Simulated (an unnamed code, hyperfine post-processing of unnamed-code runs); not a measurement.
# A contact shift by hand: 31P in Li3Mn3P4O16

A spin-polarised calculation (DFT, PBEsol+U, plane-wave PAW, default files (PAW set soft_2), collinear spin, scalar-relativistic; the unnamed code) with all Mn moments parallel (S = 2 each) puts a spin density ρ↑ − ρ↓ of 0.2842 e/Å³, counted along the moments, at one P nucleus (3 Mn through links of 123 to 131° (3)). Take g = 2, spin-only moments and Θ = 0 K (a pure Curie law); γ/2π of 31P is 17.2515 MHz/T.

**Task.** Find the contact field, the hyperfine constant and the contact shift at 330 K and 250 K, supposing that the crystal is a paramagnet with these local moments at both.

1. A spin density ρ_s carries a moment density μB ρ_s, and the contact field is B_c = (2μ₀/3) μB ρ_s. For 1 e/Å³ that is 7.769 T, so B_c = 2.208 T.

2. With H = A S·I summed over the ions, A = γB_c/(2πS) = 17.2515 × 2.208 / 2 = 19.0 MHz.

3. In a field B0 the paramagnet reaches only a fraction of saturation, M/M_sat = g μB (S + 1) B0 / [3 k_B (T − Θ)]. At 330 K this is 4.0710e-03 per tesla, or 0.957 % at 2.35 T.

4. The shift is that fraction of B_c over B0, so B0 drops out: δ = 2.208 × 4.0710e-03 × 10⁶ = 8990 ppm at 330 K.

5. At 250 K it scales by (330 − Θ)/(250 − Θ) = 1.320, to 11900 ppm.

6. The sign says that the spin at the nucleus is parallel to the Mn moments, as where half-filled orbitals delocalise onto the site. Over this level and the 2 others of the session's ladder with the same moment and an open gap (any hybrids aside), the field runs from 2.12 to 2.29 T. Spin flips in this cell gave a rough Θ of 119 K, not relied on, which would scale the first shift by 1.57. Orbital and pseudocontact parts are not included.

Wall times in the study that this comes from, which may hold more runs than are used here (unnamed code, Li3Mn3P4O16, 26 atoms), all on 8 threads of Arm Neoverse V2, shared host:

| run | level | charge | k-mesh | cutoff | runs | wall time |
| --- | --- | --- | --- | --- | --- | --- |
| relaxation of atoms and fields at the nuclei | PBEsol+U, spin-polarised | 0 | 4×3×2 | 420 eV | 1 | 74 s |
| SCF and fields at the nuclei | PBEsol+U, spin-polarised | 0 | 5×4×3 | 420 eV | 3 | 42 to 52 s each |
| SCF and fields at the nuclei | LDA+U, spin-polarised | 0 | 5×4×3 | 420 eV | 1 | 33 s |
| SCF and fields at the nuclei | r2SCAN, spin-polarised | 0 | 5×4×3 | 500 eV | 1 | 54 s |
| SCF and fields at the nuclei (altered settings) | PBEsol+U, spin-polarised | -1 | 5×4×3 | 600 eV | 1 | 66 s |

[Hosts, paths, dates, database ids (printed as entryN), source tags and the programs' standing remarks are cut or masked in the printed files.]
